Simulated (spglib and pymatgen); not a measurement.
# Cs2AgBiF6: a form to analyse

A powder of Cs₂AgBiF₆ is cubic.

Simulated powder pattern, Co Kα, λ = 1.79026 Å (kinematic, ideal powder, no thermal factors, no anomalous dispersion; the 18 strongest lines at most, above 1 %, up to 2θ = 90°):

| 2θ (°) | I/Imax (%) |
|---|---|
| 19.09 | 7.0 |
| 22.08 | 4.0 |
| 31.43 | 100 |
| 37.03 | 3.7 |
| 45.04 | 32 |
| 49.34 | 1.5 |
| 50.71 | 1.9 |
| 55.95 | 41 |
| 59.68 | 1.8 |
| 65.59 | 20 |
| 69.01 | 1.8 |
| 74.55 | 19 |
| 83.12 | 7.1 |
| 86.29 | 1.1 |

Assign Miller indices and find the cell.

With 1/d² = (h² + k² + l²)/a², the values of sin²θ stand in the ratios 3 : 4 : 8 : 11 : 16 : 19 : 20 : 24 : 27 : 32 : 35 : 40 : 48 : 51. Centring F, a = b = c = 9.3481 Å, α = β = γ = 90.00°. Lines: 19.09° (111), 22.08° (200), 31.43° (220), 37.03° (311), 45.04° (400), 49.34° (331), 50.71° (420), 55.95° (422), 59.68° (511)+(333), 65.59° (440), 69.01° (531), 74.55° (620), 83.12° (444), 86.29° (551)+(711). The structure behind the pattern has space group Fm-3m (No. 225); the lines alone need not fix it.

The structure is the DFT-relaxed one (GGA, GGA+U or r2SCAN) of Materials Project entry mp-1114309. By spglib and pymatgen, symprec 0.01 Å.
